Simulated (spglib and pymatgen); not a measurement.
## TiCrP: one structure

Input:

```cif
data_Cr3P3Ti3
_chemical_formula_sum 'Ti3 Cr3 P3'
_space_group_name_H-M_alt 'P 1'
_space_group_IT_number 1
_cell_length_a 6.37722
_cell_length_b 6.37722
_cell_length_c 3.23162
_cell_angle_alpha 90.000
_cell_angle_beta 90.000
_cell_angle_gamma 120.000
loop_
_space_group_symop_operation_xyz
  'x, y, z'
loop_
_atom_site_label
_atom_site_type_symbol
_atom_site_fract_x
_atom_site_fract_y
_atom_site_fract_z
_atom_site_occupancy
Ti1 Ti 0.40438 0.40438 0.50000 1
Ti2 Ti 0.00000 0.59562 0.50000 1
Ti3 Ti 0.59562 0.00000 0.50000 1
Cr1 Cr 0.00000 0.25403 0.00000 1
Cr2 Cr 0.25403 0.00000 0.00000 1
Cr3 Cr 0.74597 0.74597 0.00000 1
P1 P 0.66667 0.33333 0.00000 1
P2 P 0.33333 0.66667 0.00000 1
P3 P 0.00000 0.00000 0.50000 1
```

Find the space group, the conventional cell and the occupied Wyckoff positions.

Hexagonal, point group -6m2, Pearson symbol hP9; the primitive cell holds 9 atoms. Sites, in one of the equivalent choices of origin:

Space group P-62m (No. 189); a = 6.3772 Å, b = 6.3772 Å, c = 3.2316 Å, α = 90.00°, β = 90.00°, γ = 120.00°

```json
[
 {"atom": "Ti", "site": "3g", "symmetry": "m2m", "x": "0.4044", "y": "0.4044", "z": "0.5000"},
 {"atom": "Cr", "site": "3f", "symmetry": "m2m", "x": "0.0000", "y": "0.2540", "z": "0.0000"},
 {"atom": "P", "site": "2c", "symmetry": "-6..", "x": "0.3333", "y": "0.6667", "z": "0.0000"},
 {"atom": "P", "site": "1b", "symmetry": "-62m", "x": "0.0000", "y": "0.0000", "z": "0.5000"}
]
```

The structure is the DFT-relaxed one (GGA, GGA+U or r2SCAN) of Materials Project entry mp-11580. Analysis: spglib and pymatgen, 0.01 Å.
